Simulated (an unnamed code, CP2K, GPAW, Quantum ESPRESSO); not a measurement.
## Code comparison for TiAu (P1, 2 atoms in the cell)

Self-consistent single point.

```xyz
2
Lattice="3.2789 0.0000 0.0000 0.0000 3.2789 0.0000 0.0000 0.0000 3.2789" Properties=species:S:1:pos:R:3 pbc="T T T"
Ti     1.6742     1.6543     1.6772
Au    -0.0347    -0.0149    -0.0377
```
Moments meant for the start (each program seeds them in its own way; μB, in the order of the atoms Ti Au): 1.0 0.0.

Shared settings, as the unnamed code writes them: kpoints.mp_grid.grid = 6 6 6; scf.occupations.method = fermi_dirac; scf.occupations.width = 0.1 eV. Potentials and cutoffs stand in the table.

```tsv
code	model	pressure (GPa)	largest force (eV/Å)	size of the net moment (μB/atom)	cutoff
CP2K	PBEsol, GPW, DZVP-MOLOPT-SR-GTH basis, GTH-PBE potentials (GTH_POTENTIALS)	-3.46	0.257	0.39	grid 600 Ry
GPAW	PBEsol, GPAW PAW datasets PBEsol (made by gpaw-setup)	-6.14	0.239	0.31	800 eV
Quantum ESPRESSO	PBEsol, GBRV 1.5 ultrasoft (PBESOL) pseudopotentials	-6.94	0.222	0.29	50 Ry
unnamed code	PBEsol, PAW files made with PBE	-6.78	0.220	0.29	default
```

On the unnamed code's run: spin-orbit coupling is off. With one magnetic atom in the cell only a parallel order is possible.

The spread over the programs that give each value: pressure within 3.48 GPa; largest force within 0.037 eV/Å; size of the net moment within 0.10 μB/atom.

CP2K uses small atom-centred bases, whose incompleteness enters pressures, forces and empty levels differently from a plane-wave cutoff. The unnamed code's pressure is given at a fixed set of plane waves, as the other plane-wave codes print theirs; with its correction for the finite basis it is -6.74 GPa. In the pressure, CP2K (by 3.32) lies more than 1 GPa from the median of the plane-wave programs.

The starting cell comes from a database of computed structures (which also holds hypothetical and non-ambient phases and stackings), without a prior relaxation at this level. Its atoms were displaced at random from the sites of space group no. 221.

Keys are those of the unnamed code.
